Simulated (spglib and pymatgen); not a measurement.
## LiMgVO4: one structure

Space group Cmcm (No. 63); a = 5.7139 Å, b = 8.7143 Å, c = 6.3233 Å, α = β = γ = 90.00°

| atom | site | symmetry | x | y | z |
|---|---|---|---|---|---|
| Li | 4c | m2m | 0.0000 | 0.1627 | 0.7500 |
| Mg | 4b | 2/m.. | 0.0000 | 0.5000 | 0.0000 |
| V | 4c | m2m | 0.0000 | 0.1458 | 0.2500 |
| O | 8f | m.. | 0.0000 | 0.2601 | 0.0294 |
| O | 8g | ..m | 0.2458 | 0.0198 | 0.2500 |

**Question.** Which reflections appear in the electron diffraction pattern down [211]?

**Answer.** one of each Friedel pair, out to 0.88 1/Å (kinematic intensities, thin crystal, no double diffraction; above 0.5 % of the strongest):

```csv
hkl,g (1/Å),d (Å),I (%)
1 -1 -1,0.262,3.812,100
0 2 -2,0.391,2.559,38
1 -3 1,0.417,2.396,5.2
1 1 -3,0.519,1.928,2.4
2 -2 -2,0.525,1.906,49
2 -4 0,0.577,1.732,7.1
2 0 -4,0.723,1.383,63
1 -5 3,0.765,1.308,44
0 4 -4,0.782,1.279,23
3 -3 -3,0.787,1.271,16
3 -5 -1,0.794,1.260,14
2 -6 2,0.835,1.198,4.6
1 3 -5,0.880,1.136,1.7
```

The structure is the DFT-relaxed one (GGA, GGA+U or r2SCAN) of Materials Project entry mp-560157. (spglib and pymatgen; tolerance 0.01 Å.)
